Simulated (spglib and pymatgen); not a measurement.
# AlTlO₂ in Fd-3m

Space group Fd-3m, origin choice 1 (No. 227); a = 8.0854 Å, b = 8.0854 Å, c = 8.0854 Å, α = 90.00°, β = 90.00°, γ = 90.00°

```json
[
 {"atom": "Al", "site": "8a", "symmetry": "-43m", "x": "0.0000", "y": "0.0000", "z": "0.0000"},
 {"atom": "Tl", "site": "8b", "symmetry": "-43m", "x": "0.5000", "y": "0.5000", "z": "0.5000"},
 {"atom": "O", "site": "16c", "symmetry": ".-3m", "x": "0.1250", "y": "0.1250", "z": "0.1250"}
]
```

Decompose the zone-centre vibrations into irreducible representations and say which are IR or Raman active.

Point group m-3m, 8 atoms in the primitive cell, 24 modes. Γ = 2T2g + A2u + Eu + 4T1u + T2u. Acoustic: T1u. IR active: 3T1u. Raman active: 2T2g. Silent: A2u + Eu + T2u. (Labels as in phonopy's character tables, standard setting.)

Structure: Materials Project mp-14105, relaxed with DFT. By spglib and pymatgen, symprec 0.01 Å.
